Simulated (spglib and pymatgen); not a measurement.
```yaml
crystal:
  lattice:
    - [3.80878, -3.78123, 0.00000]
    - [3.80878, 3.78123, 0.00000]
    - [-3.54868, 0.00000, 5.15402]
  atoms:
    - { symbol: Na, position: [0.76290, 0.22350, 0.48950] }
    - { symbol: Na, position: [0.22350, 0.76290, 0.48950] }
    - { symbol: Na, position: [0.51000, 0.51000, 0.03780] }
    - { symbol: Zr, position: [0.04840, 0.04840, 0.02890] }
    - { symbol: F, position: [0.84620, 0.84620, 0.15080] }
    - { symbol: F, position: [0.89590, 0.36050, 0.23900] }
    - { symbol: F, position: [0.36050, 0.89590, 0.23900] }
    - { symbol: F, position: [0.66480, 0.03240, 0.75420] }
    - { symbol: F, position: [0.03240, 0.66480, 0.75420] }
    - { symbol: F, position: [0.37970, 0.37970, 0.28490] }
    - { symbol: F, position: [0.15070, 0.15070, 0.78210] }
```

Task: Compute the reciprocal basis b1, b2, b3 (a_i·b_j = 2π δ_ij).

Result: rows in 1/Å:
```
 0.8248  -0.8308   0.5679
 0.8248   0.8308   0.5679
 0.0000   0.0000   1.2191
```

Zone volume 1.671 Å⁻³.

Task: Reduce the Γ-centred 5×5×5 Monkhorst–Pack mesh by symmetry and time reversal: how many points are left?

Result: 39 of 125.

Coordinates from mp-36225 of the Materials Project (computed, not measured). By spglib and pymatgen, symprec 0.01 Å.
